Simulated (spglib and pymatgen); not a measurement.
```yaml
crystal:
  lattice:
    - [2.86781, 1.65573, 4.61591]
    - [-2.86781, 1.65573, 4.61591]
    - [0.00000, -3.31146, 4.61591]
  atoms:
    - { symbol: Eu, position: [0.12355, 0.12355, 0.12355] }
    - { symbol: Eu, position: [0.87645, 0.87645, 0.87645] }
    - { symbol: Al, position: [0.00000, 0.50000, 0.50000] }
    - { symbol: Al, position: [0.50000, 0.00000, 0.50000] }
    - { symbol: Al, position: [0.50000, 0.50000, 0.00000] }
    - { symbol: Ag, position: [0.50000, 0.50000, 0.50000] }
```

Problem. Give it as an XYZ file.

Solution. 
```xyz
6
Lattice="2.8678 1.6557 4.6159 -2.8678 1.6557 4.6159 0.0000 -3.3115 4.6159" Properties=species:S:1:pos:R:3 pbc="T T T"
Eu     0.0000     0.0000     1.7109
Eu     0.0000     0.0000    12.1368
Al     1.4339     0.8279     9.2318
Al    -1.4339     0.8279     9.2318
Al     0.0000     1.6557     4.6159
Ag     0.0000     0.0000     6.9239
```

Coordinates from mp-1225429 of the Materials Project (computed, not measured). By spglib and pymatgen, symprec 0.01 Å.
